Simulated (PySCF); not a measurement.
Gas-phase reaction: BaCl2 ⇌ BaCl + Cl

Method: PySCF energies plus ideal-gas RRHO corrections (1 bar). 'Table' is the NASA 1993 thermochemical table (part measured, part estimated). S°(298 K) at PBE0/def2-TZVP differs from the NASA 1993 table for BaCl2 (-5 J/mol/K); whether the harmonic model or the table's entry is off was not settled. † marks an energy on the PBE0/def2-TZVP geometry and frequencies. MP2 and CCSD(T) freeze the core. Open shells (unrestricted): BaCl (multiplicity 2), Cl (multiplicity 2, electronic degeneracy 6); the rest are closed-shell singlets. Spin-orbit splitting is ignored; it lowers the true energy and changes the entropy of Cl. B3LYP is the form with VWN-RPA correlation. Ba: scalar-relativistic def2 core potential, no spin-orbit coupling. MP2 isn't extrapolated to the basis-set limit; its ΔH°(298 K) is 435.9 kJ in def2-SVP and 474.6 kJ in def2-TZVPP. CCSD(T) isn't extrapolated to the basis-set limit; its ΔH°(298 K) is 422.4 kJ in def2-SVP and 457.8 kJ in def2-TZVPP. The harmonic model lacks anharmonicity and excited electronic states, which grow with temperature; levels with a mode under 35 cm⁻¹ are left out. Soft modes under 120 cm⁻¹ make the harmonic entropy rough for BaCl2. The table's entry may be an old estimate for BaCl2, BaCl (not checked at source).

```json
[
 {"level": "table", "ΔH°(298 K), kJ": "477.8", "minus table": "-", "ΔG°(1800 K), kJ": "297.2"},
 {"level": "B3LYP/def2-TZVP†", "ΔH°(298 K), kJ": "457.3", "minus table": "-20.5", "ΔG°(1800 K), kJ": "264.6"},
 {"level": "BLYP/def2-TZVP†", "ΔH°(298 K), kJ": "450.2", "minus table": "-27.6", "ΔG°(1800 K), kJ": "257.5"},
 {"level": "CCSD(T)/def2-SVP†", "ΔH°(298 K), kJ": "422.4", "minus table": "-55.4", "ΔG°(1800 K), kJ": "229.7"},
 {"level": "MP2/def2-SVP†", "ΔH°(298 K), kJ": "435.9", "minus table": "-41.9", "ΔG°(1800 K), kJ": "243.2"},
 {"level": "PBE/def2-TZVP†", "ΔH°(298 K), kJ": "471.6", "minus table": "-6.2", "ΔG°(1800 K), kJ": "278.9"},
 {"level": "PBE0/def2-QZVP†", "ΔH°(298 K), kJ": "475.5", "minus table": "-2.3", "ΔG°(1800 K), kJ": "282.9"},
 {"level": "PBE0/def2-SVP†", "ΔH°(298 K), kJ": "471.3", "minus table": "-6.5", "ΔG°(1800 K), kJ": "278.7"},
 {"level": "r2SCAN/def2-TZVP†", "ΔH°(298 K), kJ": "483.0", "minus table": "5.2", "ΔG°(1800 K), kJ": "290.3"}
]
```
